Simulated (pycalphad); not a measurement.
**Phase fractions of Al-5.337Ti (wt.%)**

CALPHAD calculation (pycalphad, COST 507 light-alloy database (1999)), 1 atm. The data set is of 1999 and partly superseded. Phase fractions are per mole of atoms. Kinetics are ignored, which matters at the lower temperatures.

```tsv
T (K)	liquid	AL3M_D022	fcc
1400	1.000	-	-
1350	0.985	0.015	-
1300	0.950	0.050	-
1250	0.927	0.073	-
1200	0.910	0.090	-
1150	0.899	0.101	-
1100	0.891	0.109	-
1050	0.886	0.114	-
1000	0.882	0.118	-
950	0.880	0.120	-
900	-	0.102	0.898
850	-	0.107	0.893
800	-	0.112	0.888
750	-	0.115	0.885
700	-	0.118	0.882
650	-	0.120	0.880
600	-	0.121	0.879
550	-	0.122	0.878
500	-	0.123	0.877
```

Database names, with the compositions (at.%) that they take in these runs: AL3M_D022: Al 75 Ti 25.
